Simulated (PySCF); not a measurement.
Gas-phase reaction: P + Si2H5 = H3SiPH2 + Si

Method: PySCF energies plus ideal-gas RRHO corrections (1 bar). † marks an energy on the PBE0/def2-TZVP geometry and frequencies. CCSD(T) freezes the core. Open shells (unrestricted): P (multiplicity 4), Si2H5 (multiplicity 2), Si (multiplicity 3); the rest are closed-shell singlets. Spin-orbit splitting is ignored; it lowers the true energy and changes the entropy of Si. Si2H5: computed as isolated molecules; such fragments, hydroxides, amides, oligomers or adducts are transient or little studied in the gas. CCSD(T) isn't extrapolated to the basis-set limit.

CCSD(T)/def2-TZVPP† gives ΔH°(298 K) = -46 kJ.

### Question
What do ωB97M-V/def2-TZVP†, CCSD(T)/def2-SVP†, LDA/def2-TZVP† give?

### Answer
ωB97M-V/def2-TZVP†: -76 kJ; CCSD(T)/def2-SVP†: -26 kJ; LDA/def2-TZVP†: -89 kJ. For scale, ΔH°(298 K) is -46 kJ at this level, -76 kJ at ωB97M-V/def2-TZVP†, and runs from -113 to 44 kJ over the 20 levels computed.
